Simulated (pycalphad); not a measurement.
## Phase fractions of Zn-3.4Cu (at.%)

All values are pycalphad results on the COST 507 light-alloy database (1999) (1 atm), not direct measurements. These are 1990s assessments: newer ones move some temperatures and phases. Phase fractions are per mole of atoms. Kinetics are ignored, which matters at the lower temperatures.

| T (K) | liquid | hcp | hcp (Zn) |
|---|---|---|---|
| 750 | 1.000 | - | - |
| 730 | 0.942 | 0.058 | - |
| 710 | 0.883 | 0.117 | - |
| 690 | - | 0.143 | 0.857 |
| 670 | - | 0.152 | 0.848 |
| 650 | - | 0.159 | 0.841 |
| 630 | - | 0.166 | 0.834 |
| 610 | - | 0.173 | 0.827 |
| 590 | - | 0.179 | 0.821 |
| 570 | - | 0.185 | 0.815 |
| 550 | - | 0.190 | 0.810 |
| 530 | - | 0.195 | 0.805 |
| 510 | - | 0.199 | 0.801 |
| 490 | - | 0.203 | 0.797 |
| 470 | - | 0.206 | 0.794 |
| 450 | - | 0.209 | 0.791 |
| 430 | - | 0.212 | 0.788 |
| 410 | - | 0.214 | 0.786 |
| 390 | - | 0.215 | 0.785 |
| 370 | - | 0.216 | 0.784 |
| 350 | - | 0.216 | 0.784 |
| 330 | - | 0.216 | 0.784 |
| 310 | - | 0.216 | 0.784 |

In Cu-Zn the hcp model also describes the ε phase near CuZn₄.
